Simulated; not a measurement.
The band gap in a series of structures.

Cell A: Si (diamond, Fd-3m), 216 atoms in the cell, the relaxed perfect crystal repeated, atoms not moved again, k-point mesh 1×1×1 on the run's own vectors.

Cell B: a supercell of 216 sites of Si (diamond, Fd-3m) with two empty Si sites amid 4 Si; two times Si off the lattice sites (4 Si at 2.27–2.49 Å); the closest two of these centres are 1.2 Å apart, the farthest 2.4 Å; spin state with PBE: run without spin, k-point mesh 1×1×1.
```yaml
crystal:
  lattice:
    - [16.40912, 0.00000, 0.00000]
    - [0.00000, 16.40912, 0.00000]
    - [0.00000, 0.00000, 16.40912]
  atoms:
    - { symbol: Si, position: [0.99990, 0.99964, 0.99964] }
    - { symbol: Si, position: [0.08301, 0.08300, 0.08300] }
    - { symbol: Si, position: [0.99857, 0.16596, 0.16596] }
    - { symbol: Si, position: [0.08160, 0.24899, 0.24899] }
    - { symbol: Si, position: [0.16689, 0.99947, 0.16569] }
    - { symbol: Si, position: [0.24948, 0.08290, 0.24974] }
    - { symbol: Si, position: [0.16689, 0.16569, 0.99947] }
    - { symbol: Si, position: [0.24948, 0.24974, 0.08290] }
    - { symbol: Si, position: [0.99924, 0.99900, 0.33270] }
    - { symbol: Si, position: [0.08134, 0.08098, 0.41683] }
    - { symbol: Si, position: [0.99712, 0.16370, 0.49972] }
    - { symbol: Si, position: [0.07723, 0.24557, 0.58544] }
    - { symbol: Si, position: [0.16722, 0.99958, 0.49983] }
    - { symbol: Si, position: [0.25009, 0.08371, 0.58331] }
    - { symbol: Si, position: [0.16267, 0.16275, 0.33183] }
    - { symbol: Si, position: [0.24134, 0.24508, 0.41746] }
    - { symbol: Si, position: [0.00176, 0.99813, 0.66630] }
    - { symbol: Si, position: [0.08402, 0.08214, 0.75011] }
    - { symbol: Si, position: [0.00043, 0.16567, 0.83349] }
    - { symbol: Si, position: [0.08360, 0.24954, 0.91637] }
    - { symbol: Si, position: [0.16749, 0.99828, 0.83256] }
    - { symbol: Si, position: [0.25015, 0.08256, 0.91591] }
    - { symbol: Si, position: [0.16623, 0.16626, 0.66687] }
    - { symbol: Si, position: [0.25016, 0.25047, 0.74929] }
    - { symbol: Si, position: [0.99924, 0.33270, 0.99899] }
    - { symbol: Si, position: [0.08134, 0.41683, 0.08098] }
    - { symbol: Si, position: [0.99712, 0.49972, 0.16370] }
    - { symbol: Si, position: [0.07723, 0.58544, 0.24557] }
    - { symbol: Si, position: [0.16267, 0.33183, 0.16275] }
    - { symbol: Si, position: [0.24134, 0.41746, 0.24508] }
    - { symbol: Si, position: [0.16722, 0.49983, 0.99958] }
    - { symbol: Si, position: [0.25009, 0.58331, 0.08371] }
    - { symbol: Si, position: [0.99818, 0.33228, 0.33228] }
    - { symbol: Si, position: [0.08116, 0.41532, 0.41532] }
    - { symbol: Si, position: [0.99906, 0.49917, 0.49917] }
    - { symbol: Si, position: [0.08320, 0.58188, 0.58188] }
    - { symbol: Si, position: [0.15768, 0.32649, 0.50086] }
    - { symbol: Si, position: [0.24715, 0.40892, 0.57578] }
    - { symbol: Si, position: [0.15768, 0.50086, 0.32649] }
    - { symbol: Si, position: [0.24715, 0.57578, 0.40892] }
    - { symbol: Si, position: [0.99802, 0.33230, 0.66804] }
    - { symbol: Si, position: [0.08480, 0.41558, 0.74782] }
    - { symbol: Si, position: [0.00157, 0.49930, 0.83221] }
    - { symbol: Si, position: [0.08554, 0.58286, 0.91452] }
    - { symbol: Si, position: [0.16697, 0.33311, 0.83302] }
    - { symbol: Si, position: [0.25050, 0.41656, 0.91619] }
    - { symbol: Si, position: [0.16841, 0.49737, 0.66130] }
    - { symbol: Si, position: [0.25284, 0.58027, 0.74459] }
    - { symbol: Si, position: [0.00176, 0.66631, 0.99813] }
    - { symbol: Si, position: [0.08402, 0.75011, 0.08214] }
    - { symbol: Si, position: [0.00043, 0.83349, 0.16567] }
    - { symbol: Si, position: [0.08360, 0.91637, 0.24954] }
    - { symbol: Si, position: [0.16623, 0.66687, 0.16626] }
    - { symbol: Si, position: [0.25016, 0.74929, 0.25047] }
    - { symbol: Si, position: [0.16749, 0.83256, 0.99828] }
    - { symbol: Si, position: [0.25015, 0.91591, 0.08256] }
    - { symbol: Si, position: [0.99802, 0.66804, 0.33230] }
    - { symbol: Si, position: [0.08480, 0.74782, 0.41558] }
    - { symbol: Si, position: [0.00157, 0.83221, 0.49930] }
    - { symbol: Si, position: [0.08554, 0.91452, 0.58286] }
    - { symbol: Si, position: [0.16841, 0.66130, 0.49737] }
    - { symbol: Si, position: [0.25284, 0.74459, 0.58027] }
    - { symbol: Si, position: [0.16697, 0.83302, 0.33311] }
    - { symbol: Si, position: [0.25050, 0.91619, 0.41656] }
    - { symbol: Si, position: [0.00109, 0.66612, 0.66612] }
    - { symbol: Si, position: [0.08484, 0.74901, 0.74901] }
    - { symbol: Si, position: [0.00109, 0.83262, 0.83262] }
    - { symbol: Si, position: [0.08363, 0.91620, 0.91620] }
    - { symbol: Si, position: [0.16951, 0.66471, 0.82960] }
    - { symbol: Si, position: [0.25093, 0.74864, 0.91470] }
    - { symbol: Si, position: [0.16951, 0.82960, 0.66471] }
    - { symbol: Si, position: [0.25093, 0.91470, 0.74864] }
    - { symbol: Si, position: [0.33348, 0.00069, 0.00069] }
    - { symbol: Si, position: [0.41527, 0.08640, 0.08639] }
    - { symbol: Si, position: [0.33235, 0.17204, 0.17204] }
    - { symbol: Si, position: [0.41087, 0.26090, 0.26090] }
    - { symbol: Si, position: [0.49907, 0.00197, 0.16802] }
    - { symbol: Si, position: [0.58049, 0.08707, 0.25196] }
    - { symbol: Si, position: [0.49907, 0.16802, 0.00197] }
    - { symbol: Si, position: [0.58049, 0.25196, 0.08707] }
    - { symbol: Si, position: [0.33334, 0.00031, 0.33348] }
    - { symbol: Si, position: [0.41591, 0.08439, 0.41726] }
    - { symbol: Si, position: [0.33224, 0.16800, 0.49958] }
    - { symbol: Si, position: [0.41685, 0.25169, 0.58273] }
    - { symbol: Si, position: [0.49950, 0.00047, 0.50010] }
    - { symbol: Si, position: [0.58303, 0.08365, 0.58355] }
    - { symbol: Si, position: [0.49716, 0.17208, 0.33640] }
    - { symbol: Si, position: [0.58159, 0.25536, 0.41930] }
    - { symbol: Si, position: [0.33349, 0.99991, 0.66641] }
    - { symbol: Si, position: [0.41675, 0.08367, 0.74982] }
    - { symbol: Si, position: [0.33325, 0.16685, 0.83300] }
    - { symbol: Si, position: [0.41651, 0.25025, 0.91676] }
    - { symbol: Si, position: [0.49985, 0.00075, 0.83411] }
    - { symbol: Si, position: [0.58251, 0.08411, 0.91839] }
    - { symbol: Si, position: [0.49984, 0.16738, 0.66619] }
    - { symbol: Si, position: [0.58377, 0.24980, 0.75040] }
    - { symbol: Si, position: [0.33334, 0.33348, 0.00030] }
    - { symbol: Si, position: [0.41591, 0.41726, 0.08439] }
    - { symbol: Si, position: [0.33224, 0.49958, 0.16800] }
    - { symbol: Si, position: [0.41685, 0.58273, 0.25168] }
    - { symbol: Si, position: [0.49716, 0.33640, 0.17208] }
    - { symbol: Si, position: [0.58159, 0.41930, 0.25536] }
    - { symbol: Si, position: [0.49950, 0.50010, 0.00047] }
    - { symbol: Si, position: [0.58303, 0.58355, 0.08365] }
    - { symbol: Si, position: [0.31314, 0.34288, 0.34288] }
    - { symbol: Si, position: [0.44303, 0.46663, 0.46662] }
    - { symbol: Si, position: [0.30697, 0.45004, 0.45004] }
    - { symbol: Si, position: [0.43686, 0.57379, 0.57379] }
    - { symbol: Si, position: [0.50285, 0.34089, 0.50774] }
    - { symbol: Si, position: [0.59232, 0.41580, 0.59018] }
    - { symbol: Si, position: [0.50285, 0.50774, 0.34089] }
    - { symbol: Si, position: [0.59232, 0.59018, 0.41580] }
    - { symbol: Si, position: [0.33315, 0.33393, 0.66498] }
    - { symbol: Si, position: [0.41776, 0.41709, 0.74866] }
    - { symbol: Si, position: [0.33409, 0.49941, 0.83228] }
    - { symbol: Si, position: [0.41666, 0.58318, 0.91636] }
    - { symbol: Si, position: [0.49991, 0.33336, 0.83295] }
    - { symbol: Si, position: [0.58278, 0.41684, 0.91708] }
    - { symbol: Si, position: [0.50866, 0.49920, 0.67159] }
    - { symbol: Si, position: [0.58733, 0.58484, 0.75392] }
    - { symbol: Si, position: [0.33349, 0.66642, 0.99991] }
    - { symbol: Si, position: [0.41675, 0.74982, 0.08367] }
    - { symbol: Si, position: [0.33325, 0.83300, 0.16685] }
    - { symbol: Si, position: [0.41651, 0.91676, 0.25025] }
    - { symbol: Si, position: [0.49984, 0.66619, 0.16737] }
    - { symbol: Si, position: [0.58377, 0.75040, 0.24979] }
    - { symbol: Si, position: [0.49985, 0.83411, 0.00075] }
    - { symbol: Si, position: [0.58251, 0.91839, 0.08411] }
    - { symbol: Si, position: [0.33315, 0.66498, 0.33393] }
    - { symbol: Si, position: [0.41776, 0.74866, 0.41709] }
    - { symbol: Si, position: [0.33409, 0.83228, 0.49941] }
    - { symbol: Si, position: [0.41666, 0.91636, 0.58318] }
    - { symbol: Si, position: [0.50866, 0.67159, 0.49920] }
    - { symbol: Si, position: [0.58733, 0.75392, 0.58484] }
    - { symbol: Si, position: [0.49991, 0.83295, 0.33336] }
    - { symbol: Si, position: [0.58278, 0.91709, 0.41684] }
    - { symbol: Si, position: [0.33913, 0.65577, 0.65577] }
    - { symbol: Si, position: [0.41765, 0.74463, 0.74463] }
    - { symbol: Si, position: [0.33473, 0.83027, 0.83027] }
    - { symbol: Si, position: [0.41652, 0.91598, 0.91598] }
    - { symbol: Si, position: [0.50052, 0.66692, 0.83377] }
    - { symbol: Si, position: [0.58311, 0.75097, 0.91720] }
    - { symbol: Si, position: [0.50052, 0.83377, 0.66692] }
    - { symbol: Si, position: [0.58311, 0.91720, 0.75097] }
    - { symbol: Si, position: [0.66637, 0.00047, 0.00047] }
    - { symbol: Si, position: [0.74891, 0.08405, 0.08405] }
    - { symbol: Si, position: [0.66516, 0.16765, 0.16765] }
    - { symbol: Si, position: [0.74891, 0.25054, 0.25054] }
    - { symbol: Si, position: [0.83237, 0.00026, 0.16659] }
    - { symbol: Si, position: [0.91568, 0.08304, 0.25005] }
    - { symbol: Si, position: [0.83237, 0.16659, 0.00026] }
    - { symbol: Si, position: [0.91568, 0.25005, 0.08304] }
    - { symbol: Si, position: [0.66446, 0.00214, 0.33381] }
    - { symbol: Si, position: [0.74843, 0.08446, 0.41737] }
    - { symbol: Si, position: [0.66520, 0.16885, 0.50109] }
    - { symbol: Si, position: [0.75198, 0.24862, 0.58437] }
    - { symbol: Si, position: [0.83281, 0.00006, 0.49993] }
    - { symbol: Si, position: [0.91644, 0.08073, 0.58402] }
    - { symbol: Si, position: [0.83204, 0.16653, 0.33333] }
    - { symbol: Si, position: [0.91565, 0.24914, 0.41652] }
    - { symbol: Si, position: [0.66640, 0.00030, 0.66713] }
    - { symbol: Si, position: [0.74957, 0.08318, 0.75099] }
    - { symbol: Si, position: [0.66598, 0.16656, 0.83452] }
    - { symbol: Si, position: [0.74824, 0.25036, 0.91853] }
    - { symbol: Si, position: [0.83363, 0.99973, 0.83338] }
    - { symbol: Si, position: [0.91637, 0.08328, 0.91694] }
    - { symbol: Si, position: [0.83426, 0.16483, 0.66756] }
    - { symbol: Si, position: [0.91574, 0.24911, 0.75183] }
    - { symbol: Si, position: [0.66446, 0.33381, 0.00214] }
    - { symbol: Si, position: [0.74843, 0.41737, 0.08446] }
    - { symbol: Si, position: [0.66520, 0.50109, 0.16885] }
    - { symbol: Si, position: [0.75198, 0.58437, 0.24862] }
    - { symbol: Si, position: [0.83204, 0.33333, 0.16653] }
    - { symbol: Si, position: [0.91565, 0.41652, 0.24914] }
    - { symbol: Si, position: [0.83281, 0.49993, 0.00006] }
    - { symbol: Si, position: [0.91644, 0.58402, 0.08073] }
    - { symbol: Si, position: [0.66680, 0.33478, 0.33478] }
    - { symbol: Si, position: [0.75094, 0.41749, 0.41749] }
    - { symbol: Si, position: [0.66884, 0.50135, 0.50135] }
    - { symbol: Si, position: [0.75182, 0.58439, 0.58438] }
    - { symbol: Si, position: [0.83352, 0.33296, 0.50037] }
    - { symbol: Si, position: [0.91648, 0.41629, 0.58370] }
    - { symbol: Si, position: [0.83352, 0.50037, 0.33296] }
    - { symbol: Si, position: [0.91648, 0.58370, 0.41629] }
    - { symbol: Si, position: [0.67277, 0.33123, 0.67109] }
    - { symbol: Si, position: [0.75288, 0.41695, 0.75297] }
    - { symbol: Si, position: [0.66866, 0.49984, 0.83568] }
    - { symbol: Si, position: [0.75076, 0.58397, 0.91767] }
    - { symbol: Si, position: [0.83356, 0.33265, 0.83594] }
    - { symbol: Si, position: [0.91719, 0.41674, 0.91661] }
    - { symbol: Si, position: [0.83435, 0.50015, 0.66753] }
    - { symbol: Si, position: [0.91796, 0.58334, 0.75013] }
    - { symbol: Si, position: [0.66640, 0.66713, 0.00030] }
    - { symbol: Si, position: [0.74957, 0.75099, 0.08318] }
    - { symbol: Si, position: [0.66598, 0.83452, 0.16656] }
    - { symbol: Si, position: [0.74824, 0.91853, 0.25036] }
    - { symbol: Si, position: [0.83426, 0.66756, 0.16483] }
    - { symbol: Si, position: [0.91574, 0.75183, 0.24911] }
    - { symbol: Si, position: [0.83363, 0.83339, 0.99973] }
    - { symbol: Si, position: [0.91637, 0.91694, 0.08328] }
    - { symbol: Si, position: [0.67277, 0.67109, 0.33123] }
    - { symbol: Si, position: [0.75288, 0.75297, 0.41695] }
    - { symbol: Si, position: [0.66866, 0.83568, 0.49983] }
    - { symbol: Si, position: [0.75076, 0.91767, 0.58397] }
    - { symbol: Si, position: [0.83435, 0.66753, 0.50015] }
    - { symbol: Si, position: [0.91796, 0.75013, 0.58334] }
    - { symbol: Si, position: [0.83356, 0.83594, 0.33265] }
    - { symbol: Si, position: [0.91719, 0.91661, 0.41674] }
    - { symbol: Si, position: [0.66840, 0.66767, 0.66767] }
    - { symbol: Si, position: [0.75143, 0.75071, 0.75070] }
    - { symbol: Si, position: [0.66699, 0.83367, 0.83367] }
    - { symbol: Si, position: [0.75010, 0.91702, 0.91702] }
    - { symbol: Si, position: [0.83432, 0.66662, 0.83363] }
    - { symbol: Si, position: [0.91763, 0.75007, 0.91641] }
    - { symbol: Si, position: [0.83432, 0.83363, 0.66662] }
    - { symbol: Si, position: [0.91763, 0.91641, 0.75007] }
```

Computed with an electronic-structure code (plane waves, PAW), its PAW set soft_1, cutoff 420 eV, 500 eV for r2SCAN. The structures are at rest with PBE, within the held lattices; other levels are single points on them. Neutral cells; Fermi-Dirac smearing of at most 0.05 eV in the solids, energies taken to zero width. The lattices are those relaxed with PBE, so at other levels the solids can be strained, which adds to the spread. Larger cells are relaxed from a start prepared with the learned potential CHGNet till forces fall under 0.03 eV/Å, which some starts already meet. The structures are the rest points that the relaxations reached, not proven lowest. No correction for cell size. A dispersion term ran beside these levels; it doesn't touch the electrons. Gaps are highest filled to lowest empty Kohn-Sham level on the run's k-point mesh, states of defects and surfaces included; edges off the mesh make the true gap smaller, and under 0.08 eV counts as none; a gap is called direct where the least direct separation is within 0.02 eV of it.

**Question.** What does r2SCAN give for the band gap of each cell (eV)?

**Answer.** 
```tsv
cell	r2SCAN
A	0.94
B	0.78
```

With r2SCAN the value of A exceeds that of B by 0.16 eV.

**Question.** And at the other levels?

**Answer.** 
```json
[
 {"cell": "A", "HSE06": "1.32"},
 {"cell": "B", "HSE06": "1.16"}
]
```

With HSE06 the value of A exceeds that of B by 0.16 eV.

The program is a first-principles code.
